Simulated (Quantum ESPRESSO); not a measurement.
Field gradients of Cs$_{2}$NaInI$_{6}$ from a PBE PAW density (pw.x of a modified build of Quantum ESPRESSO, JTH datasets) with the all-electron reconstruction of Petrilli and co-workers. The input of pw.x:

```
&CONTROL
  calculation = 'scf'
  prefix = 'x'
  pseudo_dir = './pseudo'
  outdir = './out'
  tprnfor = .true.
/
&SYSTEM
  ibrav = 0
  nat = 10
  ntyp = 4
  ecutwfc = 60
  ecutrho = 240
  occupations = 'fixed'
  nbnd = 45
/
&ELECTRONS
  conv_thr = 1e-11
/
ATOMIC_SPECIES
Cs 132.905 Cs.GGA_PBE-JTH.UPF
Na 22.990 Na.GGA_PBE-JTH.UPF
In 114.818 In.GGA_PBE-JTH.UPF
I 126.904 I.GGA_PBE-JTH.UPF
CELL_PARAMETERS angstrom
    0.000000000000     6.140820000000     6.140820000000
    6.140820000000     0.000000000000     6.140820000000
    6.140820000000     6.140820000000     0.000000000000
ATOMIC_POSITIONS crystal
Cs     0.750000000000     0.750000000000     0.750000000000
Cs     0.250000000000     0.250000000000     0.250000000000
Na     0.500000000000     0.500000000000     0.500000000000
In     0.000000000000    -0.000000000000    -0.000000000000
I      0.759640000000     0.240360000000     0.240360000000
I      0.240360000000     0.759640000000     0.759640000000
I      0.240360000000     0.759640000000     0.240360000000
I      0.759640000000     0.240360000000     0.759640000000
I      0.240360000000     0.240360000000     0.759640000000
I      0.759640000000     0.759640000000     0.240360000000
K_POINTS automatic
3 3 3 0 0 0
```
The cell comes from the Materials Project (a computed structure). It is Cs2NaInI6 in Fm-3m; whether this form has been observed was not checked. Stability against distortions was not tested.

Vzz is the sum of three terms, each taken along its main axis: the smooth valence density, the ions (nucleus and frozen core) with the augmentation charges of all other spheres, and the all-electron minus smooth density in the atom's own sphere. The split hangs on the datasets.  Cores are frozen. I had no test against all-electron runs. Spin–orbit coupling is left out, a limit on I.

| site | smooth valence density | ions and other spheres | own sphere | Vzz (a.u.) |
|---|---|---|---|---|
| I (atoms 5, 6, 7, 8, 9, 10) | -0.080 | 0.125 | … | … |

Q: Complete the blanks.

A: 
- I (atoms 5, 6, 7, 8, 9, 10), own sphere: 4.448
- I (atoms 5, 6, 7, 8, 9, 10), Vzz (a.u.): 4.494
